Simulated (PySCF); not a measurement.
Precursor series Nb F-OH. All species are isolated molecules in the gas phase. One relaxed conformer stands for each flexible species; it need not be the lowest.

Calculation: TPSSh-D3(BJ)/def2-TZVP // r2SCAN-D4/def2-SVP (PySCF). All candidates: neutral, multiplicity 1. 

```
Quantity         Result
-------------  --------
LUMO           -2.93 eV
HOMO–LUMO gap   6.37 eV
HOMO           -9.30 eV
```

### Question
Identify which member has these values.
A. [Nb(F)4(OH)]
B. [Nb(OH)5]
C. [Nb(F)2(OH)3]
D. [Nb(F)3(OH)2]

### Answer
D, [Nb(F)3(OH)2]. The others give [Nb(F)2(OH)3]: -2.32 eV, 6.17 eV, -8.49 eV; [Nb(OH)5]: -2.03 eV, 5.63 eV, -7.67 eV; [Nb(F)4(OH)]: -3.22 eV, 6.91 eV, -10.13 eV
